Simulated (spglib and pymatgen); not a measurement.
Simulated powder pattern, Co Kα, λ = 1.79026 Å (kinematic, ideal powder, no thermal factors, no anomalous dispersion; the 14 strongest lines at most, above 1 %, up to 2θ = 90°):

```json
[
 {"2θ (°)": "11.39", "I/Imax (%)": "78"},
 {"2θ (°)": "17.95", "I/Imax (%)": "100"},
 {"2θ (°)": "19.91", "I/Imax (%)": "27"},
 {"2θ (°)": "25.73", "I/Imax (%)": "17"},
 {"2θ (°)": "26.84", "I/Imax (%)": "14"},
 {"2θ (°)": "30.19", "I/Imax (%)": "15"},
 {"2θ (°)": "34.49", "I/Imax (%)": "68"},
 {"2θ (°)": "34.70", "I/Imax (%)": "52"},
 {"2θ (°)": "38.29", "I/Imax (%)": "16"},
 {"2θ (°)": "42.96", "I/Imax (%)": "27"},
 {"2θ (°)": "54.14", "I/Imax (%)": "66"},
 {"2θ (°)": "57.58", "I/Imax (%)": "22"},
 {"2θ (°)": "59.47", "I/Imax (%)": "15"},
 {"2θ (°)": "60.83", "I/Imax (%)": "34"}
]
```

### Question
To which candidate does the pattern belong?
A) K2VCuSe4, Fddd, origin choice 1 (No. 70), a = 5.6472 Å, b = 13.5608 Å, c = 23.8806 Å, α = β = γ = 90.00°
B) KCu(BiS2)2, Cmc2₁ (No. 36), a = 4.0451 Å, b = 13.9468 Å, c = 14.4445 Å, α = β = γ = 90.00°
C) KV(CuS2)2, Ama2 (No. 40), a = 7.4346 Å, b = 18.0462 Å, c = 5.4047 Å, α = β = γ = 90.00°
D) Rb2VCuS4, Fddd, origin choice 1 (No. 70), a = 5.4317 Å, b = 13.4058 Å, c = 23.5794 Å, α = β = γ = 90.00°

### Answer
C, KV(CuS2)2, Ama2 (No. 40), a = 7.4346 Å, b = 18.0462 Å, c = 5.4047 Å, α = β = γ = 90.00°

Other candidates: KCu(BiS2)2, DFT-relaxed, Materials Project mp-558063; Rb2VCuS4, DFT-relaxed, Materials Project mp-15219; K2VCuSe4, DFT-relaxed, Materials Project mp-15220.

Structure: Materials Project mp-6376, relaxed with DFT. (spglib and pymatgen; tolerance 0.01 Å.)
